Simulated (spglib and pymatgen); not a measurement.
Space group Pnma (No. 62); a = 7.1736 Å, b = 4.4887 Å, c = 7.9220 Å, α = 90.00°, β = 90.00°, γ = 90.00°

```tsv
atom	site	symmetry	x	y	z
Yb	4c	.m.	0.0274	0.2500	0.6756
Al	4c	.m.	0.1414	0.2500	0.0588
Au	4c	.m.	0.2790	0.2500	0.3718
```

Q: List all atoms of the conventional cell.

A: 12 atoms, in fractional coordinates:

| atom | x | y | z |
|---|---|---|---|
| Yb | 0.0274 | 0.2500 | 0.6756 |
| Yb | 0.4726 | 0.7500 | 0.1756 |
| Yb | 0.5274 | 0.2500 | 0.8244 |
| Yb | 0.9726 | 0.7500 | 0.3244 |
| Al | 0.1414 | 0.2500 | 0.0588 |
| Al | 0.3586 | 0.7500 | 0.5588 |
| Al | 0.6414 | 0.2500 | 0.4412 |
| Al | 0.8586 | 0.7500 | 0.9412 |
| Au | 0.2210 | 0.7500 | 0.8718 |
| Au | 0.2790 | 0.2500 | 0.3718 |
| Au | 0.7210 | 0.7500 | 0.6282 |
| Au | 0.7790 | 0.2500 | 0.1282 |

Structure: Materials Project mp-12784, relaxed with DFT. Worked out with spglib and pymatgen to 0.01 Å.
